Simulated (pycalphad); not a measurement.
Effect of Al content in Ce-Al

All values are pycalphad results on the COST 507 light-alloy database (1999) (1 atm), not direct measurements. The database dates from 1999; later assessments differ in places, in temperatures and in the compounds included. Amounts are mole fractions of atoms.

```
alloy              liquidus (K)  first solid  solidus (K)                phases at 790 K
-----------------  ------------  -----------  -----------  -----------------------------
Ce-15.25Al (at.%)           872    AL_CEND3H          857    AL_CEND3H 0.61, FCC_A1 0.39
Ce-61Al (at.%)             1730     AL2_CEND         1115    AL2_CEND 0.66, AL_CEND 0.34
Ce-91.5Al (at.%)           1275  AL11_CEND3L          897  FCC_A1 0.60, AL11_CEND3L 0.40
```

Database names, with the compositions (at.%) that they take in these runs: AL_CEND3H: Ce 75 Al 25; AL2_CEND: Al 67 Ce 33; AL_CEND: Ce 50 Al 50; AL11_CEND3L: Al 79 Ce 21. FCC_A1 is fcc.
